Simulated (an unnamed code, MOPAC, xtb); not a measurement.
Two conformers of C3H9N (SMILES CCCN), B3LYP-D3(BJ)/def2-TZVP minima.
Conformer 1 (charge 0, multiplicity 1):
```xyz
13

C      1.7420    -0.0264    -0.0259
C      0.3194     0.1905     0.4828
C     -0.7452    -0.2095    -0.5407
N     -2.1354    -0.0311    -0.1266
H      2.4834     0.2655     0.7196
H      1.9303     0.5595    -0.9289
H      1.9153    -1.0767    -0.2733
H      0.1764     1.2431     0.7500
H      0.1614    -0.3844     1.4017
H     -0.6091    -1.2610    -0.8119
H     -0.5944     0.3622    -1.4615
H     -2.3152     0.9397     0.1050
H     -2.3289    -0.5714     0.7096
```
Conformer 2 (charge 0, multiplicity 1):
```xyz
13

C      1.27922     0.79948     0.05497
C      0.70205    -0.51377    -0.46846
C     -0.74643    -0.75022    -0.05325
N     -1.63842     0.26503    -0.61967
H      2.33273     0.90114    -0.21082
H      0.75676     1.66121    -0.36537
H      1.20486     0.85622     1.14465
H      0.75872    -0.53186    -1.56004
H      1.30601    -1.34859    -0.10046
H     -0.79624    -0.80773     1.04585
H     -1.07122    -1.72123    -0.43430
H     -1.48070     1.16577    -0.18374
H     -2.60734     0.02456    -0.44951
```

No zero-point or thermal terms.

The state that PM6 reach isn't checked.

Codes used: the unnamed code with Gaussian orbitals; MOPAC for PM6 (differences of heats of formation); xtb for the GFN methods. Values without a source in brackets are computed.

### Question
One of these levels gives 1.73 kcal/mol for the electronic energy of conformer 2 less that of conformer 1. Name it.
A) GFN-FF
B) PM6
C) revPBE/def2-TZVPP
D) GFN2-xTB

### Answer
D, GFN2-xTB. The others give 1.21 (GFN-FF), 3.18 (PM6), 0.84 (revPBE/def2-TZVPP)
